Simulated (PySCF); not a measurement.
Gas-phase reaction: 2 SnH₂F₂ + SnH₂ = 2 SnH₃F + SnF₂

Computed with PySCF (xtb for GFN2) and rigid-rotor harmonic-oscillator thermochemistry at 1 bar. † marks an energy on the PBE0/def2-TZVP geometry and frequencies; other levels use their own. MP2 freezes the core. All species are closed-shell singlets. B3LYP is the form with VWN-RPA correlation. Sn: scalar-relativistic def2 core potential, no spin-orbit coupling. SnH₂F₂, SnH₂, SnH₃F: computed as isolated molecules; such fragments, hydroxides, amides, oligomers or adducts are transient or little studied in the gas. MP2 isn't extrapolated to the basis-set limit; its ΔH°(298 K) is -109.5 kJ in def2-SVP and -127.9 kJ in def2-TZVPP. The harmonic model lacks anharmonicity and excited electronic states, which grow with temperature; levels with a mode under 35 cm⁻¹ are left out.

```csv
level,"ΔE electronic, kJ","ΔH°(298 K), kJ","ΔS°(298 K), J/K","ΔG°(600 K), kJ"
B3LYP/def2-TZVP†,-134,-129,-2,-127
GFN2-xTB,-196,-187,-10,-180
M06-2X/def2-TZVP†,-118,-113,-2,-111
MP2/def2-SVP†,-114,-109,-2,-107
MP2/def2-TZVPP†,-132,-128,-2,-126
PBE/def2-SVP,-130,-125,-3,-123
PBE/def2-TZVP†,-137,-132,-2,-130
PBE0/def2-QZVP†,-130,-126,-2,-124
PBE0/def2-SVP†,-125,-121,-2,-119
PBE0/def2-TZVP,-129,-125,-2,-123
r2SCAN/def2-TZVP†,-133,-128,-2,-126
```
ΔH° is lowest at GFN2-xTB and highest at MP2/def2-SVP†. No reference value is set beside these.
